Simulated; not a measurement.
Input file for the program: R-PBE/def2-TZVPP on C4H11N (SMILES CCCCN).

Input for the program:
```yaml
crystal:
  periodic: [false, false, false]
  atoms:
    - {symbol: C, position_ang: [-1.96994389, 0.44574096, 0.37828876]}
    - {symbol: C, position_ang: [-1.14920793, -0.25614488, -0.70293944]}
    - {symbol: C, position_ang: [0.34189901, 0.08930323, -0.67769974]}
    - {symbol: C, position_ang: [1.08228938, -0.40160594, 0.56913492]}
    - {symbol: N, position_ang: [2.52119167, -0.14044277, 0.59662078]}
    - {symbol: H, position_ang: [-1.85559896, 1.53083168, 0.31158830]}
    - {symbol: H, position_ang: [-1.66589415, 0.14250823, 1.38131738]}
    - {symbol: H, position_ang: [-3.03226940, 0.21726747, 0.27548270]}
    - {symbol: H, position_ang: [-1.26763923, -1.34058166, -0.60507999]}
    - {symbol: H, position_ang: [-1.55511689, 0.00497187, -1.68419392]}
    - {symbol: H, position_ang: [0.82663996, -0.34560732, -1.55848296]}
    - {symbol: H, position_ang: [0.46683014, 1.17543853, -0.76214971]}
    - {symbol: H, position_ang: [0.65122384, 0.05025919, 1.46503903]}
    - {symbol: H, position_ang: [0.93534938, -1.48144652, 0.67174314]}
    - {symbol: H, position_ang: [2.70000481, 0.85704524, 0.55800879]}
    - {symbol: H, position_ang: [2.97024225, -0.54753729, -0.21667803]}
basis:
  gaussian:
    orbitals: def2-TZVPP
hamiltonian:
  xc: {name: PBE}
scf: {lower_state_search: off}
```

Output:

```
WARN dft: RAYON_NUM_THREADS=2 ignored (pool sized by the plan → 2); use --threads N
Functional definition: PBE
these checks for a lower state are left out or cut short: stability, starts, cluster_reference, orbital_swaps, neighbouring_geometries, increment
integrals: 0.25 GiB planned
1524 factors; their error is unknown
mean field: 1.94 GiB planned
mean field evaluation 1: about -5790.8413 eV, gradient 9.6e1 eV
mean field evaluation 2: about -5746.8430 eV, gradient 1.6e2 eV
mean field evaluation 4: about -5811.7108 eV, gradient 9.0e0 eV
mean field evaluation 8: about -5811.8827 eV, gradient 3.4e-1 eV
mean field evaluation 16: about -5811.8383 eV, gradient 6.0e-4 eV
mean field -5811.83830516 eV, -213.5811183090 hartree, gradient 2.0e-6 eV, S^2 0.000000; 0 other end points of the search recorded, 0 dependent functions left out
reference -5811.83835259 eV, -213.5811200522 hartree; 21, 21 occupied and 288, 288 virtual orbitals, 1524 factors
Total energy: -5811.83835259 eV, -213.5811200522 hartree
Checks for a lower state left out: stability, starts, cluster_reference, orbital_swaps, neighbouring_geometries, increment
```

Self-consistency was reached.

Cost: very roughly 5 core-seconds.
